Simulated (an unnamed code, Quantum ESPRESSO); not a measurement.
An unnamed-code input for a self-consistent single point of CaZn (P1, 2 atoms in the cell) (DFT, PBEsol, plane waves, PAW files made with PBE):

Input for the unnamed code:
```yaml
crystal:
  lattice:
    - [1.919810, 1.108403, 4.211112]
    - [-1.919810, 1.108403, 4.211112]
    - [0.000000, -2.216806, 4.211112]
  atoms:
    - { symbol: Ca, position: [-0.003571, -0.002535, -0.005774] }
    - { symbol: Zn, position: [0.503571, 0.502535, 0.505774] }
kpoints:
  mp_grid: { grid: [7, 7, 7] }
hamiltonian:
  xc: pbesol
  pseudopotentials: { paw: { folder: ./paw }, kind: paw }
scf:
  occupations: { method: gaussian, width: 0.2 }
output:
  forces: true
  eigenvalues: true
  stress: true
```

Question: Write the same calculation as an input for Quantum ESPRESSO.

Answer: One input that does it (others would too):

```fortran
&CONTROL
   calculation = 'scf',
   prefix = 'scf',
   outdir = './tmp/',
   pseudo_dir = './',
   tprnfor = .true.,
   tstress = .true.,
/
&SYSTEM
   ibrav = 0,
   nat = 2,
   ntyp = 2,
   ecutwfc = 50,
   ecutrho = 250,
   occupations = 'smearing',
   smearing = 'gaussian',
   degauss = 0.0147,
/
&ELECTRONS
   conv_thr = 1.0d-9,
   mixing_beta = 0.7,
/
ATOMIC_SPECIES
Ca    40.0780  ca_pbesol_v1.uspp.F.UPF
Zn    65.3800  zn_pbesol_v1.uspp.F.UPF
ATOMIC_POSITIONS {alat}
Ca   -0.0004179324    0.0012674892   -0.0105123850
Zn    0.0004179324   -0.0012674892    1.3378337253
K_POINTS {automatic}
7 7 7  0 0 0
CELL_PARAMETERS {angstrom}
   1.9198100000     1.1084030000     4.2111120000
  -1.9198100000     1.1084030000     4.2111120000
   0.0000000000    -2.2168060000     4.2111120000
```

Basis, cutoffs, solver keys and any potentials are the target program's own. This input uses DFT, PBEsol, plane waves, GBRV 1.5 ultrasoft (PBESOL) pseudopotentials.

The starting cell comes from a database of computed structures (which also holds hypothetical and non-ambient phases and stackings), without a prior relaxation at this level. Its atoms were displaced at random from the sites of space group no. 166. For this run, on top of that: lattice scaled by 0.98.
